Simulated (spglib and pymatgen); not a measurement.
Yb(GeRu)2: a form to analyse

```cif
data_Ge4Ru4Yb2
_chemical_formula_sum 'Yb2 Ge4 Ru4'
_space_group_name_H-M_alt 'I4/mmm'
_space_group_IT_number 139
_space_group_name_Hall '-I 4 2'
_cell_length_a 4.27697
_cell_length_b 4.27697
_cell_length_c 9.92248
_cell_angle_alpha 90.000
_cell_angle_beta 90.000
_cell_angle_gamma 90.000
loop_
_atom_site_label
_atom_site_type_symbol
_atom_site_symmetry_multiplicity
_atom_site_Wyckoff_symbol
_atom_site_fract_x
_atom_site_fract_y
_atom_site_fract_z
_atom_site_occupancy
Yb1 Yb 2 a 0.00000 0.00000 0.00000 1
Ge1 Ge 4 e 0.00000 0.00000 0.36887 1
Ru1 Ru 4 d 0.00000 0.50000 0.25000 1
```

Q: Which lines does a powder of this crystal give with neutron radiation (λ = 1.5401 Å)?

A: Simulated powder pattern, neutron, λ = 1.5401 Å (kinematic, ideal powder, no thermal factors, coherent scattering alone; the 30 strongest lines at most, above 1 %, up to 2θ = 90°):

```tsv
2θ (°)	I/Imax (%)	hkl
17.86	1.1	(002)
29.50	22	(110)
34.23	100	(103)
34.70	97	(112)
36.17	3.8	(004)
42.21	98	(200)
47.34	28	(114)
50.65	37	(105)
55.43	86	(213)
56.77	6.9	(204)
61.23	53	(220)
64.11	50	(116)
67.99	47	(215)
69.41	11	(310)
72.06	30	(303)
72.33	59	(312)
73.23	4.8	(224)
76.76	19	(008)
80.85	26	(314)
83.38	18	(305)
84.29	7.6	(118)
87.21	48	(323)
```

Structure: Materials Project mp-21366, relaxed with DFT. Analysis: spglib and pymatgen, 0.01 Å.
